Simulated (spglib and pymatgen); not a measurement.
**Ba2TbNbO6: a form to analyse**

```
CELL_PARAMETERS angstrom
     -3.02049     3.02049     4.30718
      3.02049    -3.02049     4.30718
      3.02049     3.02049    -4.30718
ATOMIC_POSITIONS crystal
  Ba 0.25000 0.75000 0.50000
  Ba 0.75000 0.25000 0.50000
  Tb 0.00000 0.00000 0.00000
  Nb 0.50000 0.50000 0.00000
  O  0.70288 0.76825 0.47113
  O  0.29712 0.23175 0.52887
  O  0.76825 0.29712 0.06537
  O  0.23175 0.70288 0.93463
  O  0.26392 0.26392 0.00000
  O  0.73608 0.73608 0.00000
```

Problem. Determine the space group and list the independent atoms.

Solution. Tetragonal, point group 4/m, Pearson symbol tI20; the primitive cell holds 10 atoms. Sites, in one of the equivalent choices of origin:

Space group I4/m (No. 87); a = b = 6.041 Å, c = 8.614 Å, α = β = γ = 90.00°

| atom | site | symmetry | x | y | z |
|---|---|---|---|---|---|
| Ba | 4d | -4.. | 0.0000 | 0.5000 | 0.2500 |
| Tb | 2a | 4/m.. | 0.0000 | 0.0000 | 0.0000 |
| Nb | 2b | 4/m.. | 0.0000 | 0.0000 | 0.5000 |
| O | 8h | m.. | 0.2317 | 0.2971 | 0.0000 |
| O | 4e | 4.. | 0.0000 | 0.0000 | 0.2639 |

Structure: Materials Project mp-6254, relaxed with DFT. By spglib and pymatgen, symprec 0.01 Å.
